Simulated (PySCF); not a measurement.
Gas-phase reaction: ZrCl4 + ZrCl2(OH)2 + 2 HCl → 2 ZrCl4.H2O

Computed with PySCF and rigid-rotor harmonic-oscillator thermochemistry at 1 bar. † marks an energy on the PBE0/def2-TZVP geometry and frequencies; other levels use their own. CCSD(T) freezes the core. All species are closed-shell singlets. Zr: scalar-relativistic def2 core potential, no spin-orbit coupling. Adducts (ZrCl4.H2O) have no counterpoise correction, and HF, PBE, BLYP, B3LYP and PBE0 lack dispersion. ZrCl2(OH)2, ZrCl4.H2O: computed as isolated molecules; such fragments, hydroxides, amides, oligomers or adducts are transient or little studied in the gas. CCSD(T) isn't extrapolated to the basis-set limit. The harmonic model lacks anharmonicity and excited electronic states, which grow with temperature; levels with a mode under 35 cm⁻¹ are left out. Soft modes under 120 cm⁻¹ make the harmonic entropy rough for ZrCl4, ZrCl2(OH)2, ZrCl4.H2O.

| level | ΔE electronic, kJ | ΔH°(298 K), kJ | ΔS°(298 K), J/K | ΔG°(800 K), kJ |
|---|---|---|---|---|
| CCSD(T)/def2-SVP† | -196 | -165 | -249 | 32 |
| HF/def2-TZVP† | -148 | -117 | -249 | 80 |
| PBE/def2-SVP | -198 | -170 | -246 | 25 |
| PBE0/def2-SVP† | -209 | -178 | -249 | 18 |
| r2SCAN/def2-TZVP† | -186 | -155 | -249 | 42 |
| LDA/def2-TZVP† | -221 | -190 | -249 | 7 |
| ωB97X-V/def2-TZVP† | -177 | -146 | -249 | 51 |
ΔH° is lowest at LDA/def2-TZVP† and highest at HF/def2-TZVP†. No reference value is set beside these.
